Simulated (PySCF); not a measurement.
Gas-phase reaction: Ga(CH3)2Cl + CH3CCl3 ⇌ GaCl2 + CH2Cl2 + C3H7 (n-propyl)

Computed with PySCF and rigid-rotor harmonic-oscillator thermochemistry at 1 bar. † marks an energy on the PBE0/def2-TZVP geometry and frequencies; other levels use their own. MP2 and CCSD(T) freeze the core. 6-31G* has spherical d functions here. Open shells (unrestricted): GaCl2 (multiplicity 2), C3H7 (n-propyl) (multiplicity 2); the rest are closed-shell singlets. B3LYP is the form with VWN-RPA correlation. Ga: all electrons, no relativistic terms. Ga(CH3)2Cl, GaCl2: computed as isolated molecules; such fragments, hydroxides, amides, oligomers or adducts are transient or little studied in the gas. MP2 isn't extrapolated to the basis-set limit. CCSD(T) isn't extrapolated to the basis-set limit.

```json
[
 {"level": "B3LYP/6-31G*", "ΔH°(298 K), kJ": "131"},
 {"level": "B3LYP/def2-TZVP†", "ΔH°(298 K), kJ": "(withheld)"},
 {"level": "BLYP/def2-TZVP†", "ΔH°(298 K), kJ": "125"},
 {"level": "CCSD(T)/def2-SVP†", "ΔH°(298 K), kJ": "166"},
 {"level": "HF/def2-TZVP†", "ΔH°(298 K), kJ": "26"},
 {"level": "MP2/def2-TZVPP†", "ΔH°(298 K), kJ": "(withheld)"},
 {"level": "PBE/def2-TZVP†", "ΔH°(298 K), kJ": "159"},
 {"level": "r2SCAN/def2-TZVP†", "ΔH°(298 K), kJ": "(withheld)"},
 {"level": "LDA/def2-TZVP†", "ΔH°(298 K), kJ": "234"},
 {"level": "ωB97X-V/def2-TZVP†", "ΔH°(298 K), kJ": "(withheld)"}
]
```

**Question.** Complete the blanks.

**Answer.** 
- B3LYP/def2-TZVP†, ΔH°(298 K), kJ: 131
- MP2/def2-TZVPP†, ΔH°(298 K), kJ: 210
- r2SCAN/def2-TZVP†, ΔH°(298 K), kJ: 152
- ωB97X-V/def2-TZVP†, ΔH°(298 K), kJ: 184
